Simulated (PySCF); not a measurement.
Gas-phase reaction: 2 SiH2Cl + 3 SiCl4 + HCl = 5 SiHCl3

Energies from PySCF (xtb for GFN2), thermal terms from the rigid-rotor harmonic-oscillator model, ideal gas at 1 bar. † marks an energy on the PBE0/def2-TZVP geometry and frequencies; other levels use their own. MP2 freezes the core. Open shells (unrestricted): SiH2Cl (multiplicity 2); the rest are closed-shell singlets. GFN2 has no spin-polarisation term. SiH2Cl: computed as isolated molecules; such fragments, hydroxides, amides, oligomers or adducts are transient or little studied in the gas. MP2 isn't extrapolated to the basis-set limit; its ΔH°(298 K) is -412.1 kJ in def2-SVP and -437.1 kJ in def2-TZVPP. The harmonic model lacks anharmonicity and excited electronic states, which grow with temperature; levels with a mode under 35 cm⁻¹ are left out.

ΔH° and ΔS° at 298 K: BLYP/def2-TZVP† -404 kJ, -135 J/K; GFN2-xTB -555 kJ, -137 J/K; MP2/def2-SVP† -412 kJ, -135 J/K.

Question: With the heat capacities included, give log10 K (1 bar) at 1000, 1200, 1800, 2000, 2500 K from BLYP/def2-TZVP†, GFN2-xTB, MP2/def2-SVP†.

Answer: 
```json
[
 {"T (K)": "1000", "BLYP/def2-TZVP†": "14.0", "GFN2-xTB": "21.8", "MP2/def2-SVP†": "14.4"},
 {"T (K)": "1200", "BLYP/def2-TZVP†": "10.5", "GFN2-xTB": "17.0", "MP2/def2-SVP†": "10.8"},
 {"T (K)": "1800", "BLYP/def2-TZVP†": "4.7", "GFN2-xTB": "9.1", "MP2/def2-SVP†": "4.9"},
 {"T (K)": "2000", "BLYP/def2-TZVP†": "3.5", "GFN2-xTB": "7.5", "MP2/def2-SVP†": "3.7"},
 {"T (K)": "2500", "BLYP/def2-TZVP†": "1.5", "GFN2-xTB": "4.7", "MP2/def2-SVP†": "1.6"}
]
```
